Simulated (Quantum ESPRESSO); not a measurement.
# Energy and gap at +3 % biaxial strain: 1T-CaClBr, 1 layer

**Set-up.** Quantum ESPRESSO 7.5 driven by ASE, PBE, GBRV ultrasoft, ESM (bc1); atomic heights clamped; cell area 15.318 Å² at zero strain.

```
strain (%)  energy (meV a cell)  gap on the mesh (eV)
        −3                42.44                 5.128
      −1.5                10.01                 5.176
         0                 0.00                 5.211
      +1.5                10.07                 5.233
```

**Question.** What are energy and gap at +3 %, and how stiff is the sheet?

**Worked estimate.** About zero, E'' = (10.01 + 10.07 − 2 × 0.00)/1.5² = 8.92 meV per %² and E' = (10.07 − 10.01)/3 = 0.02 meV per %. With E = A K ε², where K = (C11 + C22)/2 + C12 (C11 + C12 for a hexagonal sheet), K = 8.92 × 10/(2 × 15.318) × 16.02 = 47 N/m. The parabola gives E(+3 %) = 0.00 + 3 × (0.02) + 4.5 × 8.92 = 40.2 meV. Continuing the last slope, the gap is 2 × 5.233 − 5.211 = 5.255 eV.

**Check.** E = 38.2 meV and the gap 5.242 eV. The parabola misses by +2.1 meV, too high, since bonds soften under tension. The gap's line misses by +0.013 eV.

Caveats: Clamped heights stiffen sheets with several planes. Semilocal gap, no spin-orbit coupling.

Measured cost: 5.8 min on 2 MPI ranks of Arm Neoverse V2, shared host (Quantum ESPRESSO, whole script of 5 runs, PBE, CaBrCl, k-mesh 12×12×1, cutoff 40 Ry).

[Logs are printed without paths, hosts, clocks, repeated set-up lines and the standing remarks that a program may print on its own settings, such as how far it seeks lower states.]
